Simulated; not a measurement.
Bond stretch in SiH, doublet.

- CASSCF(5,5)/aug-cc-pVTZ

The active space was taken from AVAS on the full valence shells. The lowest solution found at each distance is kept, so the active orbitals can change their character along the curve. Natural occupation numbers of the active orbitals:

| R / Å | occupations |
|---|---|
| 1.13 | 1.99 1.92 1.00 0.08 0.01 |
| 1.23 | 1.99 1.92 1.00 0.08 0.02 |
| 1.29 | 1.99 1.92 1.00 0.07 0.02 |
| 1.38 | 1.98 1.92 1.00 0.07 0.02 |
| 1.44 | 1.98 1.92 1.00 0.07 0.02 |
| 1.47 | 1.98 1.93 1.00 0.07 0.02 |
| 1.53 | 1.98 1.93 1.00 0.07 0.03 |
| 1.59 | 1.98 1.93 1.00 0.07 0.03 |
| 1.60 | 1.98 1.93 1.00 0.07 0.03 |
| 1.71 | 1.97 1.93 1.00 0.06 0.04 |
| 1.79 | 1.97 1.92 1.00 0.06 0.05 |
| 1.90 | 1.96 1.92 1.00 0.06 0.06 |
| 2.11 | 1.95 1.89 1.00 0.09 0.06 |
| 2.32 | 1.95 1.85 1.00 0.15 0.05 |
| 2.49 | 1.95 1.79 1.00 0.20 0.05 |
| 2.74 | 1.96 1.69 1.00 0.31 0.05 |
| 3.01 | 1.96 1.54 1.00 0.45 0.05 |
| 3.39 | 1.96 1.34 1.00 0.65 0.05 |
| 3.78 | 1.96 1.20 1.00 0.79 0.05 |
| 4.10 | 1.96 1.13 1.00 0.86 0.05 |
| 4.55 | 1.96 1.07 1.00 0.92 0.05 |
| 5.31 | 1.96 1.03 1.00 0.97 0.05 |
| 6.17 | 1.96 1.00 1.00 1.00 0.04 |
